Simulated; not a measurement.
# Converging the k-point mesh: Ba2PCl (R3m, 4 atoms in the cell)

```
CELL_PARAMETERS angstrom
      2.34761     1.35539     7.59806
     -2.34761     1.35539     7.59806
      0.00000    -2.71079     7.59806
ATOMIC_POSITIONS crystal
  Ba 0.76079 0.76079 0.76079
  Ba 0.24140 0.24140 0.24140
  P  0.50000 0.50000 0.50000
  Cl 0.00000 0.00000 0.00000
```

Method: LDA (PW92), default PAW files made with PBE (plane waves).

Base settings: basis.ecutwfc = 30.9 Ry; kpoints.mp_grid.grid = 6 6 6; hamiltonian.xc = lda; hamiltonian.pseudopotentials = {kind: paw} (the program's default PAW files); scf.occupations.method = fixed.

The second cell is the first with its lattice scaled by 0.98.

Only quantities that move along the ladder and can be compared are tabulated.

The count of work is k-points × plane waves × bands × iterations; it is no time. Core times come from one kind of shared machine, to one figure; runs under 30 s give none.

The starting cell comes from a database of computed structures (which also holds hypothetical and non-ambient phases and stackings), without a prior relaxation at this level. Its lattice was rescaled by up to half a per cent. One atom was moved a little off its site on purpose. The program's pressure includes its estimate of the finite-basis (Pulay) stress.

```tsv
kpoints.mp_grid.grid	free energy less the last step's (meV/atom)	energy of the compressed cell less the first (meV/atom)	pressure (GPa)	largest difference of a force vector from the last step's (eV/Å)	gap on the mesh (eV)	count of work / last	core time / last (rough)
2 2 2	29.37	-29.57	-3.09	0.156	1.099	0.0069	–
3 3 3	7.11	-27.41	-2.94	0.045	1.421	0.010	–
4 4 4	1.06	-27.75	-2.96	0.015	1.142	0.022	–
5 5 5	0.27	-27.76	-2.96	0.004	1.253	0.033	–
6 6 6	0.08	-27.77	-2.96	0.001	1.146	0.055	–
7 7 7	0.02	-27.77	-2.96	0.000	1.202	0.076	–
8 8 8	0.01	-27.78	-2.96	0.000	1.147	0.11	–
9 9 9	0.00	-27.78	-2.96	0.000	1.180	0.15	–
10 10 10	0.00	-27.78	-2.96	0.000	1.147	0.20	0.2
11 11 11	0.00	-27.78	-2.96	0.000	1.169	0.25	0.3
12 12 12	0.00	-27.78	-2.96	0.000	1.147	0.33	0.3
13 13 13	0.00	-27.78	-2.96	0.000	1.163	0.40	0.3
15 15 15	0.00	-27.78	-2.96	0.000	1.159	0.59	0.4
16 16 16	0.00	-27.78	-2.96	0.000	1.147	0.72	0.7
18 18 18	0.00	-27.78	-2.96	0.000	1.147	1.0	1
```

Coarsest kpoints.mp_grid.grid that holds the pressure within 0.1 GPa of the last step, with all finer ones: 3 3 3, at 0.010 of the last step's count of work; the step before is off by 0.12 GPa.

Coarsest kpoints.mp_grid.grid that holds the forces within 0.02 eV/Å of the last step, with all finer ones: 4 4 4, at 0.022 of the last step's count of work; the step before is off by 0.045 eV/Å.

The energy difference between the two cells stays within 1 meV/atom of the last step's from 3 3 3 on, the total only from 5 5 5 on: much of the error is common to both cells and cancels.

The gap on the mesh jumps up and down from mesh to mesh; it is no smooth measure of convergence.

Keys are those of the program.
